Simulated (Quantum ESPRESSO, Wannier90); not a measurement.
**Tight-binding from DFT: Fe3Ge (Cu3Au type)**

```xyz
4
Lattice="3.6605 0.0000 0.0000 0.0000 3.6605 0.0000 0.0000 0.0000 3.6605" Properties=species:S:1:pos:R:3 pbc="T T T"
Fe     0.0000     1.8302     1.8302
Fe     1.8302     0.0000     1.8302
Fe     1.8302     1.8302     0.0000
Ge     0.0000     0.0000     0.0000
```
Starting moments (μB, in the order of the record's atoms Fe Fe Fe Ge): 4.0 4.0 4.0 0.0.

Structure: Materials Project mp-20344, symmetrised, not relaxed again. Not found in the COD (Crystallography Open Database) copy used, which has the formula in other groups; not checked further. Method: PBE plane waves in Quantum ESPRESSO 7.5 (PseudoDojo norm-conserving files, 72 Ry, spinors with spin-orbit coupling, ferromagnetic start along z), Bloch states on a 4×4×4 mesh through Γ, Wannier90 4.0.1. Density: 12×12×12 mesh, cold smearing 0.01 Ry. Only the ferromagnetic state was computed; other magnetic orders were not tried.

A tight-binding model is made by disentanglement and projection with no localisation steps (num_iter = 0), so the 62 orbitals stay atom-like: hydrogen-like Fe: s;p;d; Ge: s;p, axes along x, y, z; frozen window up to 3.00 eV relative to the Fermi level. It follows pw.x to 16 meV rms for states up to 1.0 eV relative to the Fermi level. Matrix elements depend on this choice of orbitals and windows.

What are the on-site energies relative to the Fermi level, and how fast do the hoppings decay?


```tsv
atom	orbitals	energy (eV)
Fe1	s↑	5.64
Fe1	s↓	6.25
Fe1	pz↑ py↑	10.71
Fe1	pz↓ py↓	10.98
Fe1	px↑	12.19
Fe1	px↓	12.59
Fe1	dz2↑	-2.71
Fe1	dz2↓	-0.34
Fe1	dxz↑ dxy↑	-2.50
Fe1	dxz↓ dxy↓	-0.46
Fe1	dyz↑	-3.10
Fe1	dyz↓	-0.29
Fe1	dx2-y2↑	-2.81
Fe1	dx2-y2↓	-0.03
Fe2	s↑	5.64
Fe2	s↓	6.25
Fe2	pz↑ px↑	10.71
Fe2	pz↓ px↓	10.98
Fe2	py↑	12.19
Fe2	py↓	12.59
Fe2	dz2↑	-2.71
Fe2	dz2↓	-0.34
Fe2	dxz↑	-3.10
Fe2	dxz↓	-0.29
Fe2	dyz↑ dxy↑	-2.50
Fe2	dyz↓ dxy↓	-0.46
Fe2	dx2-y2↑	-2.81
Fe2	dx2-y2↓	-0.03
Fe3	s↑	5.64
Fe3	s↓	6.25
Fe3	pz↑	12.19
Fe3	pz↓	12.59
Fe3	px↑ py↑	10.71
Fe3	px↓ py↓	10.98
Fe3	dz2↑	-2.86
Fe3	dz2↓	0.12
Fe3	dxz↑ dyz↑	-2.50
Fe3	dxz↓ dyz↓	-0.46
Fe3	dx2-y2↑	-2.65
Fe3	dx2-y2↓	-0.49
```

```csv
distance of the centres (Å),largest modulus (eV)
2–3,2.0
3–4,0.31
4–5,0.18
5–6,0.46
6–7,0.052
```
